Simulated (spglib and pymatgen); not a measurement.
A powder of NdBrO is tetragonal.

Simulated powder pattern, Mo Kα, λ = 0.71073 Å (kinematic, ideal powder, no thermal factors, no anomalous dispersion; the 18 strongest lines at most, above 1 %, up to 2θ = 45°):

| 2θ (°) | I/Imax (%) |
|---|---|
| 5.16 | 17 |
| 11.37 | 9.4 |
| 14.33 | 49 |
| 14.48 | 100 |
| 17.70 | 9.8 |
| 20.32 | 26 |
| 20.73 | 5.7 |
| 23.12 | 11 |
| 25.04 | 45 |
| 25.30 | 18 |
| 28.90 | 9.0 |
| 29.19 | 8.7 |
| 30.97 | 9.2 |
| 32.40 | 10 |
| 32.46 | 10 |
| 38.60 | 11 |
| 38.78 | 9.1 |
| 44.01 | 7.3 |

Problem. What lattice and cell parameters give these lines?

Solution. Centring P, a = 4.0284 Å, b = 4.0284 Å, c = 7.8993 Å, α = 90.00°, β = 90.00°, γ = 90.00°. Lines: 5.16° (001), 11.37° (101), 14.33° (110), 14.48° (102), 17.70° (112), 20.32° (200), 20.73° (004), 23.12° (104), 25.04° (212), 25.30° (114), 28.90° (220), 29.19° (204), 30.97° (214), 32.40° (310), 32.46° (302), 38.60° (322), 38.78° (314), 44.01° (412). The structure behind the pattern has space group P4/nmm, origin choice 1 (No. 129); the lines alone need not fix it.

The structure is the DFT-relaxed one (GGA, GGA+U or r2SCAN) of Materials Project entry mp-23068. Worked out with spglib and pymatgen to 0.01 Å.
